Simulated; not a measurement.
Output of an unnamed-code run (abridged):

```
WARN dft: RAYON_NUM_THREADS=1 ignored (pool sized by the plan → 1); use --threads N
Pseudopotentials: kind: paw
Pseudopotential: K, paw, valence charge 9
Pseudopotential: Te, paw, valence charge 16
Pseudopotential: Pt, paw, valence charge 18
Crystal: 5 atoms, lattice volume = 164.777 Å³
Basis set: ecut = 420.4159175005146 eV, 3235 PW (Γ), exchange–correlation on 96×96×96 points (8 copies of the dense FFT grid, shifted against one another)
Bands: 41, of which v1, the nominal top of the filled ones, is band 34 counted from 1 (33 counted from 0)
Symmetry: 4 space group operations
Space group: Imm2 (ITA 44), of the structure as read, at distance tolerance 5.5e-5 Å
k-points: 27 of 125 (time reversal used)
PAW frozen core: K, regenerated for the run's functional, and the local potential with it
PAW frozen core: Te, regenerated for the run's functional, and the local potential with it
PAW frozen core: Pt, regenerated for the run's functional, and the local potential with it
Initial density: superposition of atomic densities (neutral atoms: chi_scale 0, normalization atom), corrected by the library's trained network
Initial wavefunctions: pseudopotential atomic-orbital guess
Eigensolver: davidson
Functional: x = pbesol(κ = 0.804, μ = 0.12345679012345678), c = pbesol(β = 0.046)
SCF iter   1: F=—  HF=-29222.751355 eV  |F-HF|=—  |Δ(HF+E_count)|=         —  Δρ=2.84e-3  dr2=1.23e-2  ethr=1.77e-3  ⟨swp⟩=5.3  Hψ=3715  notcnv=0  defer=120
all-band conjugate gradients solve this SCF's bands
preconditioner: auto → Resta (q_TF=auto, 2.354 Å⁻¹)
SCF iter   2: F=—  HF=-29222.750176 eV  |F-HF|=—  |Δ(HF+E_count)|=   1.18e-3  Δρ=1.29e-3  dr2=3.54e-3  ethr=1.80e-5  ⟨swp⟩=3.4  Hψ=2181  notcnv=0  defer=132
SCF iter   3: F=—  HF=-29222.750196 eV  |F-HF|=—  |Δ(HF+E_count)|=   2.03e-5  Δρ=6.87e-4  dr2=1.20e-3  ethr=5.20e-6  ⟨swp⟩=2.5  Hψ=1494  notcnv=0  defer=135
SCF iter   4: F=—  HF=-29222.750316 eV  |F-HF|=—  |Δ(HF+E_count)|=   1.20e-4  Δρ=1.90e-4  dr2=1.37e-4  ethr=1.77e-6  ⟨swp⟩=2.0  Hψ=1367  notcnv=0  defer=135
SCF iter   5: F=—  HF=-29222.750374 eV  |F-HF|=—  |Δ(HF+E_count)|=   5.82e-5  Δρ=6.60e-5  dr2=1.20e-5  ethr=2.02e-7  ⟨swp⟩=2.0  Hψ=1439  notcnv=0  defer=119
SCF iter   6: F=—  HF=-29222.750375 eV  |F-HF|=—  |Δ(HF+E_count)|=   6.73e-7  Δρ=2.05e-5  dr2=7.41e-7  ethr=1.76e-8  ⟨swp⟩=2.4  Hψ=1668  notcnv=0  defer=67
SCF iter   7: F=-29222.750376 eV  HF=-29222.750376 eV  |F-HF|=6.44e-9  |Δ(HF+E_count)|=   5.03e-7  Δρ=6.14e-6  dr2=8.04e-8  ethr=1.47e-10  ⟨swp⟩=13.3  Hψ=7067  notcnv=0
SCF 1 converged in 7 iterations: F = -29222.750376 eV  dr2 = 8.04e-8
SCF converged after 7 iterations
Free energy (F): -29222.750376 eV
Harris-Foulkes:  -29222.750376 eV  (|F-HF|=6.44e-9)
Internal energy: -29222.750376 eV  (E = F + TS)
E sigma→0 (E₀):  -29222.750376 eV
Fermi energy:    6.921800 eV
--- Per-component energies (eV) ---
  E_band       = -1129.959205
  E_kinetic    = 1509.415871
  E_local      = -7734.406787  (includes V_loc(G=0)·N_el)
  E_nonlocal   = -384.308085
  E_hartree    = 3715.811450
  E_xc         = -774.165052
  E_vxc        = -838.328417  (∫ρ·V_xc dr)
  E_paw        = -20011.458145  (= ΣΔE_a)
  E_vpaw       = -1113.946230  (= ΣTr[D̂ρ^β])
  E_aug_tail   = -0.000148  (compensation charges beyond the density's cutoff)
  E_ewald      = -5544.891860
  E_core_change = 1.252382  (= ΣΔE_core)
  E_smearing   = -0.000000  (= −TS)
  E_closure    = 0.000000  (closes the sum)
  Σ components = -29222.750376   (vs F -29222.750376, Δ=0.00e0)
--- Forces (eV/Å), atoms counted from 1 ---
  atom   1  K      0.00000000     0.00000000    -0.11657671
  atom   2  K      0.00000000     0.00000000     0.04220269
  atom   3  Te     0.00000000     0.35431190     0.03608034
  atom   4  Te     0.00000000    -0.35431190     0.03608034
  atom   5  Pt     0.00000000     0.00000000     0.00224789
  max |Σ_I F_I| component: 3.45e-5 eV/Å
--- Stress (GPa, compression-positive) ---
       -1.637039       0.000000       0.000000
        0.000000      -2.006968       0.000000
        0.000000       0.000000      -0.685398
  P = ⅓ Tr σ = -1.4431 GPa (-14.431 kbar)
  The stress holds the Pulay correction. Without it, at fixed plane waves, as pw.x and ABINIT print it: P = -1.4606 GPa
--- Band table (eV; the first three rows and the last of 27) ---
  k-point 0: bands = ["-90.5858", "-45.0324", "-44.9565", "-44.3878", "-29.2165", "-29.2137", "-29.2089", "-29.2000", "-29.1162", "-29.1158", "-29.1124", "-29.1097", "-29.0914", "-29.0862", "-23.2581", "-23.2388", "-6.8713", "-6.8662", "-6.8110", [...]
  k-point 1: bands = ["-90.5857", "-45.0333", "-44.9564", "-44.3878", "-29.2158", "-29.2153", "-29.2075", "-29.1991", "-29.1164", "-29.1162", "-29.1124", "-29.1097", "-29.0904", "-29.0865", "-23.2539", "-23.2352", "-6.8691", "-6.8464", "-6.8336", [...]
  k-point 2: bands = ["-90.5857", "-45.0347", "-44.9563", "-44.3877", "-29.2190", "-29.2133", "-29.2052", "-29.1976", "-29.1168", "-29.1168", "-29.1125", "-29.1097", "-29.0887", "-29.0869", "-23.2472", "-23.2292", "-6.9424", "-6.9136", "-6.8596", [...]
  k-point 26: bands = ["-90.5857", "-45.0333", "-44.9564", "-44.3878", "-29.2158", "-29.2152", "-29.2076", "-29.1990", "-29.1164", "-29.1162", "-29.1124", "-29.1097", "-29.0904", "-29.0864", "-23.2533", "-23.2357", "-6.9305", "-6.8824", "-6.8312", [...]
```

The structure:

```
CELL_PARAMETERS angstrom
     -2.00011     3.97737     5.17831
      2.00011    -3.97737     5.17831
      2.00011     3.97737    -5.17831
ATOMIC_POSITIONS crystal
  K  0.29836 0.79836 0.50000
  K  0.70647 0.20647 0.50000
  Te 0.77845 0.50000 0.27845
  Te 0.22155 0.50000 0.72155
  Pt 0.00000 0.00000 0.00000
```

### Question
Write an input that gives this output.

### Answer
Other spellings and defaults could give the same log, and not every line can be read from it. The input that was run (DFT, PBEsol, plane waves, default PAW files made with PBE):

Input for the unnamed code:
```yaml
crystal:
  lattice:
    - [-2.00010700, 3.97736600, 5.17831300]
    - [2.00010700, -3.97736600, 5.17831300]
    - [2.00010700, 3.97736600, -5.17831300]
  atoms:
    - { symbol: K, position: [0.29835800, 0.79835800, 0.50000000] }
    - { symbol: K, position: [0.70647000, 0.20647000, 0.50000000] }
    - { symbol: Te, position: [0.77845000, 0.50000000, 0.27845000] }
    - { symbol: Te, position: [0.22155000, 0.50000000, 0.72155000] }
    - { symbol: Pt, position: [0.00000000, 0.00000000, 0.00000000] }
basis:
  ecutwfc: 30.9 Ry
kpoints:
  mp_grid: { grid: [5, 5, 5] }
hamiltonian:
  xc: pbesol
  pseudopotentials: { kind: paw }
scf:
  occupations: { method: fixed }
output:
  forces: true
  eigenvalues: true
  stress: true
```

The starting cell comes from a database of computed structures (which also holds hypothetical and non-ambient phases and stackings), without a prior relaxation at this level. Its lattice was rescaled by up to half a per cent. One atom was moved a little off its site on purpose. Spin-orbit coupling is off. The unnamed code's pressure includes its estimate of the finite-basis (Pulay) stress. Another mesh or the band path of this cell gives a smaller gap, so this value is not converged in the mesh.

The unnamed code is a program for electronic structure.
